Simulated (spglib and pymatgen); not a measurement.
# Ta6Fe16Si7 structure problem

Space group Fm-3m (No. 225); a = b = c = 11.1064 Å, α = β = γ = 90.00°

| atom | site | symmetry | x | y | z |
|---|---|---|---|---|---|
| Ta | 24e | 4m.m | 0.0000 | 0.0000 | 0.2943 |
| Fe | 32f | .3m | 0.3263 | 0.3263 | 0.3263 |
| Fe | 32f | .3m | 0.1202 | 0.1202 | 0.1202 |
| Si | 4a | m-3m | 0.0000 | 0.0000 | 0.0000 |
| Si | 24d | m.mm | 0.0000 | 0.2500 | 0.2500 |

**Question.** Which reflections appear in the electron diffraction pattern down [010]?

**Answer.** one of each Friedel pair, out to 0.57 1/Å (kinematic intensities, thin crystal, no double diffraction; above 0.5 % of the strongest):

| hkl | g (1/Å) | d (Å) | I (%) |
|---|---|---|---|
| 200 | 0.180 | 5.553 | 0.5 |
| 002 | 0.180 | 5.553 | 0.5 |
| 400 | 0.360 | 2.777 | 6.0 |
| 004 | 0.360 | 2.777 | 6.0 |
| 402 | 0.403 | 2.483 | 2.4 |
| 4 0 -2 | 0.403 | 2.483 | 2.4 |
| 204 | 0.403 | 2.483 | 2.4 |
| 2 0 -4 | 0.403 | 2.483 | 2.4 |
| 404 | 0.509 | 1.963 | 100 |
| 4 0 -4 | 0.509 | 1.963 | 100 |
| 600 | 0.540 | 1.851 | 39 |
| 006 | 0.540 | 1.851 | 39 |
| 602 | 0.569 | 1.756 | 3.3 |
| 6 0 -2 | 0.569 | 1.756 | 3.3 |
| 206 | 0.569 | 1.756 | 3.3 |
| 2 0 -6 | 0.569 | 1.756 | 3.3 |

Coordinates from mp-542996 of the Materials Project (computed, not measured). By spglib and pymatgen, symprec 0.01 Å.
